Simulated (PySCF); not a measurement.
Gas-phase reaction: 2 AlCl2OH + H2O2 → Al2O + 4 HCl + 3 O

Method: PySCF energies (xtb for GFN2) plus ideal-gas RRHO corrections (1 bar). S°(298 K) at PBE0/def2-TZVP differs from the NASA 1993 table for H2O2 (-8 J/mol/K), Al2O (+6 J/mol/K); whether the harmonic model or the table's entry is off was not settled. † marks an energy on the PBE0/def2-TZVP geometry and frequencies; other levels use their own. MP2 freezes the core. 6-31G* has spherical d functions here. Open shells (unrestricted): O (multiplicity 3, electronic degeneracy 9); the rest are closed-shell singlets. GFN2 has no spin-polarisation term. Spin-orbit splitting is ignored; it lowers the true energy and changes the entropy of O. No R ln 2 is added for the mirror-image form of H2O2. AlCl2OH: computed as isolated molecules; such fragments, hydroxides, amides, oligomers or adducts are transient or little studied in the gas. MP2 isn't extrapolated to the basis-set limit; its ΔH°(298 K) is 1760.2 kJ in def2-SVP and 1873.2 kJ in def2-TZVPP. The harmonic model lacks anharmonicity and excited electronic states, which grow with temperature; levels with a mode under 35 cm⁻¹ are left out. Internal rotation in H2O2 is treated as a harmonic vibration of one conformer, which makes the entropy rough. Soft modes under 120 cm⁻¹ make the harmonic entropy rough for Al2O. Warning, point group unlike the PBE0 one: AlCl2OH, H2O2 (GFN2-xTB).

ΔH° and ΔS° at 298 K: BLYP/def2-TZVP† 1760 kJ, 617 J/K; GFN2-xTB 3097 kJ, 602 J/K; HF/6-31G* 1088 kJ, 621 J/K; MP2/def2-TZVPP† 1873 kJ, 617 J/K; PBE/def2-SVP 1884 kJ, 613 J/K; PBE0/def2-QZVP† 1793 kJ, 617 J/K.

Question: With the heat capacities included, give log10 K (1 bar) at 800, 1000, 1800, 2000, 2500 K from BLYP/def2-TZVP†, GFN2-xTB, HF/6-31G*, MP2/def2-TZVPP†, PBE/def2-SVP, PBE0/def2-QZVP†.

Answer: 
```tsv
T (K)	BLYP/def2-TZVP†	GFN2-xTB	HF/6-31G*	MP2/def2-TZVPP†	PBE/def2-SVP	PBE0/def2-QZVP†
800	-82.4	-170.6	-38.3	-89.8	-90.8	-84.6
1000	-59.4	-130.1	-24.1	-65.3	-66.2	-61.1
1800	-18.6	-58.3	1.2	-21.9	-22.5	-19.6
2000	-13.5	-49.4	4.3	-16.5	-17.1	-14.4
2500	-4.4	-33.3	9.9	-6.8	-7.4	-5.1
```
